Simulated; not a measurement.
# 3-layer 2H-HfI2 (2H stacking) in a perpendicular field, part 3 of 3

What dipole does a perpendicular field induce in the 3-layer 2H-HfI2 (2H stacking), and does the gap follow? A positive field points along +c.

Plane-wave DFT, PBE-D3(BJ), built-in PAW.

So far, gap along the path (eV): step 3 (single point, field 0, start network) 0.474; step 5 (field -0.03 V/Å) 0.467; step 6 (field 0.15 V/Å) 0.337; step 7 (field 0.25 V/Å) 0.193; step 8 (field -0.25 V/Å) 0.193.

### Step 9. Response, atoms held

This step: plane-wave DFT, PBE-D3(BJ), built-in PAW; response to a field along the normal, atoms held.

The dipoles give the slope, and the difference of two potentials shows where the field is screened.

Numbers from this step:

* equivalent conductor thickness p/(ε₀AE): 18.82 Å
* distance between the outer atoms: 18.50 Å

Table of dipole of the cell by applied field:

```csv
applied field (V/Å),dipole of the cell (e·Å)
-0.250,-0.313
-0.030,-0.0373
0.000,0
0.030,0.0373
0.150,0.187
0.250,0.313
```

Local field over the applied field, running mean. From the potentials at -0.03 and 0.03 V/Å; running mean over 2.5 Å. The local field over applied field by z:

z (Å), local field over applied field and a bar:
```
        5      0.990 ##############################
        6      0.942 ############################
        7      0.740 ######################
        8      0.400 ###########
        9      0.129 ##
       10      0.069 
       11      0.079 #
       12      0.060 
       13      0.119 ##
       14      0.267 #######
       15      0.285 #######
       16      0.148 ###
       17      0.062 
       18      0.070 
       19      0.060 
       20      0.087 #
       21      0.228 #####
       22      0.298 ########
       23      0.196 ####
       24      0.073 
       25      0.070 
       26      0.076 #
       27      0.081 #
       28      0.240 ######
       29      0.575 #################
       30      0.868 ##########################
       31      0.975 #############################
       32      0.996 ##############################
```

The induced electron density oscillates, so the rows of the table below give means over windows of 1 Å about each position, cut where the curve ends. Its maxima inside the range that stand out by 2 % of the span (Å: e/Å³ per V/Å): 7.9: 0.00340, 10.7: 3.7e-4, 11.8: 6.6e-4, 15.3: 0.00213, 18.0: 2.2e-4, 19.3: 6.7e-4, 22.6: 0.00213, 25.3: 1.0e-4, 26.6: 8.8e-4. Its minima: 10.1: -8.8e-4, 11.4: -1.0e-4, 13.9: -0.00213, 17.2: -6.7e-4, 18.5: -2.2e-4, 21.2: -0.00213, 24.7: -6.6e-4, 25.8: -3.7e-4, 28.6: -0.00340.

Electrons, planar mean, per unit field. The induced electron density by z; means over each step:

```
z (Å)  induced electron density (e/Å³ per V/Å)
    5                                   5.5e-5
    6                                   3.2e-4
    7                                  0.00164
    8                                  0.00270
    9                                   6.6e-4
   10                                  -4.8e-4
   11                                   1.3e-4
   12                                   3.7e-4
   13                                  -7.2e-4
   14                                 -0.00161
   15                                  0.00129
   16                                  0.00102
   17                                  -3.2e-4
   18                                  -1.4e-5
   19                                   2.9e-4
   20                                  -3.3e-4
   21                                 -0.00163
   22                                   3.7e-4
   23                                  0.00146
   24                                   4.2e-5
   25                                  -2.3e-4
   26                                   8.3e-5
   27                                   1.4e-4
   28                                 -0.00162
   29                                 -0.00273
   30                                  -7.6e-4
   31                                  -1.3e-4
   32                                  -2.9e-5
```

The smaller of the gaps on the path and on the k-mesh, counted as 0 under 0.03 eV. Table of gap by applied field:

| applied field (V/Å) | gap (eV) |
| --- | --- |
| -0.250 | 0.193 |
| -0.030 | 0.467 |
| 0.000 | 0.474 |
| 0.030 | 0.467 |
| 0.150 | 0.337 |
| 0.250 | 0.193 |

By hand: between -0.03 and 0.03 V/Å the dipole changes by 0.07455 e·Å, a slope of 1.242 e·Å²/V. A perfect conductor of thickness t has p = ε₀AEt, so t = 180.95 × 1.242 / 11.946 = 18.82 Å (e/ε₀ = 180.95 V·Å, A in Å²).

The induced dipole is that of a conductor 18.82 Å thick.

### Step 10. The same run with other settings

This step: plane-wave DFT, PBE-D3(BJ), built-in PAW.

An input spoilt on purpose, to show how the run answers: it repeats the earlier run at 0.03 V/Å with efield.amplitude from 0.03 to 3.0, and scf.max_iter set to 80.

input.yaml

```yaml
crystal:
  lattice:
    - [3.7139888553, 0.0, 0.0]
    - [-1.8569944277, 3.2164086981, 0.0]
    - [0.0, 0.0, 36.5018582378]
  atoms:
    - { symbol: I, position: [0.3333333333, 0.6666666667, 0.2465627898] }
    - { symbol: Hf, position: [0.0, 0.0, 0.3000339919] }
    - { symbol: I, position: [0.3333333333, 0.6666666667, 0.3534184545] }
    - { symbol: I, position: [0.0, 0.0, 0.4466687021] }
    - { symbol: Hf, position: [0.3333333333, 0.6666666667, 0.5] }
    - { symbol: I, position: [0.0, 0.0, 0.5533312979] }
    - { symbol: I, position: [0.3333333333, 0.6666666667, 0.6465815455] }
    - { symbol: Hf, position: [0.0, 0.0, 0.6999660081] }
    - { symbol: I, position: [0.3333333333, 0.6666666667, 0.7534372102] }
kpoints:
  mp_grid: { grid: [12, 12, 1] }
  band_path:
    path: [[0, 0, 0], [0.5, 0, 0], [0.33333333, 0.33333333, 0], [0, 0, 0]]
    npoints: 16
hamiltonian:
  xc: pbe
  dispersion: d3bj
scf:
  occupations: { method: fermi_dirac, width: 0.02585 }
  convergence: { dr2_threshold: 1.0e-10 }
  max_iter: 80
efield:
  axis: 3
  dipole_correction: true
  ramp_position: 0.97
  ramp_width: 0.06
  amplitude: 3.0
output:
  write_potential: true
  write_density: true
  volumetric_format: npy
```

Run with:

```bash
> dft run input.yaml --threads 4 --pin off --max-ram 12288MiB --backend cpu --events-out ev --progress --plain --runs-dir out
```

Numbers of over 12 decimals in the logs are rounded to 6 here.

What it wrote:

```text
[...]
Crystal: 9 atoms, lattice volume = 436.040 Å³
Basis set: ecut = 420 eV, 8545 PW (Γ)
Bands: 108, of which v1, the nominal top of the filled ones, is band 90 counted from 1 (89 counted from 0)
Symmetry: 6 space group operations
k-points: 19 of 144 (time reversal used)
[...]
SCF iter   1: F=—  HF=-92261.945616 eV  |F-HF|=—  |Δ(HF+E_count)|=         —  Δρ=2.96e-2  dr2=2.52e2  ethr=3.10e-3  p=4.733 e·Å  D=1.96e0 V/Å  ΔV_dip=-71.70 eV  dr2_dipole=2.16e2  V_vac-E_F(+/−)=22.00/4.72 eV  ⟨swp⟩=10.9  Hψ=10270  notcnv=0  defer=25
[...]
SCF iter  35: F=-92257.065334 eV  HF=-92257.065334 eV  |F-HF|=2.91e-11  |Δ(HF+E_count)|=  6.26e-10  Δρ=7.98e-8  dr2=6.99e-11  ethr=1.00e-12  p=4.316 e·Å  D=1.79e0 V/Å  ΔV_dip=-65.38 eV  dr2_dipole=1.12e-12  V_vac-E_F(+/−)=22.62/-0.65 eV  ⟨swp⟩=31.3  Hψ=20215  notcnv=0
WARN: efield: at this solve's end the planar-averaged density reaches 5.57e-3 e/Å³ inside the ramp window [0.9426, 0.1485] (bound 1e-5 e/Å³); the window's nearer edge stands 3.58 Å from this solve's nearest atom along the axis. Its free energy, forces, stress, dipole, levels and responses can be off, and this figure does not tell by how much. The cell may have no vacuum along `efield.axis`. A short vacuum, a low `basis.ecutwfc` or `basis.ecutrho_ratio` and negative occupations (`scf.occupations.method`) can put density there. See the manual's quickstart, § The vacuum guard
SCF 1 converged in 35 iterations: F = -92257.065334 eV  dr2 = 6.99e-11
[...]
SCF converged after 35 iterations
Free energy (F): -92257.065334 eV
[...]
Internal energy: -92257.058699 eV  (E = F + TS)
E sigma→0 (E₀):  -92257.062017 eV
Entropy (-TS):   -0.006635 eV (-0.737 meV/atom)
Fermi energy:    5.638201 eV
Dipole field:    D = 1.791262 V/Å  (p = 4.316425 e·Å, saw-weighted, corrected)
Work function:   not extracted (applied field tilts the vacuum); planar V_es + V_field profile in the machine report
[...]
Vacuum region:   at the solve's end the planar-averaged density reaches 5.57e-3 e/Å³ inside the ramp window [0.9426, 0.1485] (bound 1e-5 e/Å³)
[...]
--- Band table (eV; the first three rows and the last of 19) ---
  k-point 0: bands = [... 86 lower, 3.6173, 4.4083, 4.9828, 5.5173, 5.5698, 6.6372, 6.6372, 6.8982, ... 14 higher]
  k-point 1: bands = [... 86 lower, 3.5119, 4.4568, 4.9849, 5.5013, 5.6009, 6.5326, 6.6516, 6.7831, ... 14 higher]
  k-point 2: bands = [... 86 lower, 3.3034, 4.5166, 4.8947, 5.3763, 5.6382, 6.3839, 6.6216, 6.7485, ... 14 higher]
  k-point 18: bands = [... 86 lower, 2.1671, 5.2291, 5.5216, 5.9436, 6.6619, 6.9655, 7.1856, 7.2407, ... 14 higher]
```

It took 3.7 min on 4 threads of Arm Neoverse V1, shared host; peak memory 1.9 GiB.

| quantity | this run | earlier run | difference |
| --- | --- | --- | --- |
| dipole along the normal (e·Å) | 4.316 | 0.03727 | 4.3 |

The applied field differs between the two, so the dipoles differ in any case.

In so strong a field the program warns of density in the ramp of the sawtooth; these numbers are not the system's.

### Step 11. Varying the input: kpoints.mp_grid.grid = [15, 15, 1]

Another changed input: it repeats the earlier run at 0.03 V/Å with kpoints.mp_grid.grid from [12, 12, 1] to [15, 15, 1].

Edit input.yaml of step 10 so:

```diff
@@ -16,3 +16,3 @@
 kpoints:
-  mp_grid: { grid: [12, 12, 1] }
+  mp_grid: { grid: [15, 15, 1] }
   band_path:
@@ -26,3 +26,2 @@
   convergence: { dr2_threshold: 1.0e-10 }
-  max_iter: 80
 efield:
@@ -32,3 +31,3 @@
   ramp_width: 0.06
-  amplitude: 3.0
+  amplitude: 0.03
 output:
```

What it wrote:

```text
[...]
Crystal: 9 atoms, lattice volume = 436.040 Å³
Basis set: ecut = 420 eV, 8545 PW (Γ)
Bands: 108, of which v1, the nominal top of the filled ones, is band 90 counted from 1 (89 counted from 0)
Symmetry: 6 space group operations
k-points: 27 of 225 (time reversal used)
[...]
SCF iter  15: F=-92250.790282 eV  HF=-92250.790282 eV  |F-HF|=1.75e-10  |Δ(HF+E_count)|=  1.89e-10  Δρ=9.17e-8  dr2=7.15e-11  ethr=1.00e-12  p=0.037 e·Å  D=1.55e-2 V/Å  ΔV_dip=-0.56 eV  dr2_dipole=5.68e-13  V_vac-E_F(+/−)=3.10/2.66 eV  ⟨swp⟩=13.0  Hψ=14043  notcnv=0
SCF 1 converged in 15 iterations: F = -92250.790282 eV  dr2 = 7.15e-11
[...]
SCF converged after 15 iterations
Free energy (F): -92250.790282 eV
[...]
Internal energy: -92250.790280 eV  (E = F + TS)
E sigma→0 (E₀):  -92250.790281 eV
Entropy (-TS):   -0.000002 eV (-0.000 meV/atom)
Fermi energy:    6.951900 eV
Dipole field:    D = 0.015468 V/Å  (p = 0.037273 e·Å, saw-weighted, corrected)
Work function:   not extracted (applied field tilts the vacuum); planar V_es + V_field profile in the machine report
[...]
--- Band table (eV; the first three rows and the last of 27) ---
  k-point 0: bands = [... 86 lower, 4.0996, 5.7437, 6.0110, 6.2621, 7.9617, 7.9617, 8.0222, 8.0222, ... 14 higher]
  k-point 1: bands = [... 86 lower, 4.0160, 5.7767, 6.0213, 6.2493, 7.8646, 7.9199, 7.9325, 7.9672, ... 14 higher]
  k-point 2: bands = [... 86 lower, 3.7999, 5.8467, 6.0120, 6.1516, 7.5829, 7.6756, 7.8173, 8.0119, ... 14 higher]
  k-point 26: bands = [... 86 lower, 2.5461, 6.5214, 6.6182, 6.7269, 7.8629, 8.2285, 8.3139, 8.3354, ... 14 higher]
```

The job ended after 2.2 min (4 threads; peak memory 2.1 GiB; 8.7 min of CPU time).

Numbers from this step:

* dipole along the normal: 0.03727 e·Å
* gap along the path: 0.4666 eV
* smallest direct gap along the path: 1.136 eV
* gap, the smaller of path and mesh: 0.4666 eV

Electronic bands along the path, in eV, zero at the Fermi level of the run, which the smearing sets inside the gap:

| point | band 87 | band 88 | band 89 | band 90 | band 91 | band 92 | band 93 | band 94 |
| --- | --- | --- | --- | --- | --- | --- | --- | --- |
| Γ | -2.85 | -1.21 | -0.94 | -0.69 | 1.01 | 1.01 | 1.07 | 1.07 |
| halfway | -3.35 | -1.25 | -1.19 | -1.14 | 0.48 | 0.68 | 0.94 | 1.31 |
| M | -3.54 | -1.67 | -1.56 | -1.47 | 0.88 | 1.16 | 1.46 | 1.53 |
| halfway | -4.39 | -1.07 | -0.95 | -0.84 | 1.31 | 1.51 | 1.57 | 1.65 |
| K | -4.41 | -0.43 | -0.33 | -0.23 | 0.91 | 1.28 | 1.36 | 1.38 |
| halfway | -3.85 | -1.07 | -1.03 | -0.98 | 0.25 | 0.49 | 0.81 | 1.36 |
| Γ | -2.85 | -1.21 | -0.94 | -0.69 | 1.01 | 1.01 | 1.07 | 1.07 |

```
                               quantity  this run  earlier run  difference
          dipole along the normal (e·Å)   0.03727      0.03727     -6.8e-7
                gap along the path (eV)    0.4666       0.4666     -1.0e-6
smallest direct gap along the path (eV)     1.136        1.136           0
```

Nothing in the table moves by 0.01 in its unit (for the dipole 0.5 % and 5e-5 e·Å).

### Step 12. Results

| Item | Value |
| --- | --- |
| gap without field | 0.474 eV |
| ionisation energy, upper face | 3.12 eV |
| electron affinity, upper face | 2.65 eV |
| equivalent conductor thickness, atoms held | 18.8 Å |

**Reading.** The induced dipole equals that of a perfect conductor 18.82 Å thick, while the outer atoms lie 18.50 Å apart; an out-of-plane ε follows only once a thickness t is chosen, by 1 − 1/ε = 18.82 Å / t. The gap goes from 0.47 eV to 0.19 eV at -0.25 V/Å. With the field reversed the gap is 0.19 eV at 0.25 V/Å. Semilocal functionals give gaps that are too small, and excitons are not included. Spin-orbit coupling is left out, which matters for the bands of elements this heavy.

[Logs are printed without paths, hosts, clocks, repeated set-up lines and the standing remarks that a program may print on its own settings, such as how far it seeks lower states.]

[Hosts, paths, dates, database ids (printed as entryN), source tags and the programs' standing remarks are cut or masked in the printed files.]

[Maps of the electrostatic potential energy from the program leave out the sawtooth potential of an applied field or a dipole correction, so their vacuum need not be flat; planar profiles and work functions include it.]
